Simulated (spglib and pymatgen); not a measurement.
Space group P-6m2 (No. 187); a = b = 2.727 Å, c = 4.300 Å, α = β = 90.00°, γ = 120.00°

```csv
atom,site,symmetry,x,y,z
Ru,1a,-6m2,0.0000,0.0000,0.0000
Os,1d,-6m2,0.3333,0.6667,0.5000
```

### Question
List the strongest reflections for Co Kα radiation (λ = 1.79026 Å).

### Answer
Simulated powder pattern, Co Kα, λ = 1.79026 Å (kinematic, ideal powder, no thermal factors, no anomalous dispersion; the 30 strongest lines at most, above 1 %, up to 2θ = 90°):

```json
[
 {"2θ (°)": "24.03", "d (Å)": "4.300", "I/Imax (%)": "12", "hkl": "(0001)"},
 {"2θ (°)": "44.55", "d (Å)": "2.362", "I/Imax (%)": "30", "hkl": "(1 0 -1 0)"},
 {"2θ (°)": "49.20", "d (Å)": "2.150", "I/Imax (%)": "24", "hkl": "(0002)"},
 {"2θ (°)": "51.24", "d (Å)": "2.070", "I/Imax (%)": "100", "hkl": "(1 0 -1 1)"},
 {"2θ (°)": "68.53", "d (Å)": "1.590", "I/Imax (%)": "18", "hkl": "(1 0 -1 2)"},
 {"2θ (°)": "82.07", "d (Å)": "1.364", "I/Imax (%)": "18", "hkl": "(1 1 -2 0)"},
 {"2θ (°)": "87.05", "d (Å)": "1.300", "I/Imax (%)": "3.3", "hkl": "(1 1 -2 1)"}
]
```

The structure is the DFT-relaxed one (GGA, GGA+U or r2SCAN) of Materials Project entry mp-1220023. (spglib and pymatgen; tolerance 0.01 Å.)
